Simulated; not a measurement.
## MgS: one structure

Input:

```cif
data_MgS
_chemical_formula_sum 'Mg1 S1'
_space_group_name_H-M_alt 'P 1'
_space_group_IT_number 1
_cell_length_a 3.25766
_cell_length_b 3.25766
_cell_length_c 3.25766
_cell_angle_alpha 90.000
_cell_angle_beta 90.000
_cell_angle_gamma 90.000
loop_
_space_group_symop_operation_xyz
  'x, y, z'
loop_
_atom_site_label
_atom_site_type_symbol
_atom_site_fract_x
_atom_site_fract_y
_atom_site_fract_z
_atom_site_occupancy
Mg1 Mg 0.00000 0.00000 0.00000 1
S1 S 0.50000 0.50000 0.50000 1
```

**Question.** What is the symmetry of this crystal? Give space group, standard cell and sites.

**Answer.** Cubic, point group m-3m, Pearson symbol cP2, CsCl type structure; the primitive cell holds 2 atoms. Sites, in one of the equivalent choices of origin:

Space group Pm-3m (No. 221); a = b = c = 3.258 Å, α = β = γ = 90.00°

```
atom  site  symmetry       x       y       z
----  ----  --------  ------  ------  ------
Mg      1a      m-3m  0.0000  0.0000  0.0000
S       1b      m-3m  0.5000  0.5000  0.5000
```

The structure was relaxed: HSE06, not spin-polarised, no dispersion term. These elements were put into this structure type; it need not be a real phase. By spglib and pymatgen, symprec 0.01 Å.
